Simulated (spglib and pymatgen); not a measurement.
Consider the following.

```
CELL_PARAMETERS angstrom
      5.41733    -2.32714     0.00000
      5.41733     2.32714     0.00000
     -5.29373     0.00000     5.45462
ATOMIC_POSITIONS crystal
  Eu 0.53779 0.53779 0.78832
  Eu 0.46221 0.46221 0.21168
  Al 0.16460 0.16460 0.61042
  Al 0.83540 0.83540 0.38958
  Ga 0.83672 0.83672 0.78365
  Ga 0.16328 0.16328 0.21635
```

### Question
Find the space group, the conventional cell and the occupied Wyckoff positions.

### Answer
Monoclinic, point group 2/m, Pearson symbol mS12; the primitive cell holds 6 atoms. Sites, in one of the equivalent choices of origin:

Space group C2/m (No. 12); a = 10.8347 Å, b = 4.6543 Å, c = 7.6011 Å, α = γ = 90.00°, β = 134.14°

```json
[
 {"atom": "Eu", "site": "4i", "symmetry": "m", "x": "0.4622", "y": "0.0000", "z": "0.2117"},
 {"atom": "Al", "site": "4i", "symmetry": "m", "x": "0.1646", "y": "0.0000", "z": "0.6104"},
 {"atom": "Ga", "site": "4i", "symmetry": "m", "x": "0.1633", "y": "0.0000", "z": "0.2163"}
]
```

Coordinates from mp-1225194 of the Materials Project (computed, not measured). Analysis: spglib and pymatgen, 0.01 Å.
